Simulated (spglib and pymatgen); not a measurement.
Space group Cmmm (No. 65); a = 5.1142 Å, b = 8.8644 Å, c = 4.1444 Å, α = β = γ = 90.00°

| atom | site | symmetry | x | y | z |
|---|---|---|---|---|---|
| Ce | 2b | mmm | 0.0000 | 0.5000 | 0.0000 |
| Ga | 2d | mmm | 0.5000 | 0.5000 | 0.5000 |
| Cu | 4i | m2m | 0.0000 | 0.1701 | 0.0000 |
| Cu | 4f | ..2/m | 0.2500 | 0.2500 | 0.5000 |

### Question
List the spots of the zero-order Laue zone for the beam along [011].

### Answer
one of each Friedel pair, out to 0.99 1/Å (kinematic intensities, thin crystal, no double diffraction; above 0.5 % of the strongest):

```tsv
hkl	g (1/Å)	d (Å)	I (%)
1 1 -1	0.330	3.026	47
1 -1 1	0.330	3.026	47
200	0.391	2.557	69
3 1 -1	0.644	1.552	12
3 -1 1	0.644	1.552	12
2 2 -2	0.661	1.513	44
2 -2 2	0.661	1.513	44
400	0.782	1.279	100
1 3 -3	0.823	1.216	45
1 -3 3	0.823	1.216	45
3 3 -3	0.991	1.009	29
3 -3 3	0.991	1.009	29
```

Coordinates from mp-1226702 of the Materials Project (computed, not measured). Worked out with spglib and pymatgen to 0.01 Å.
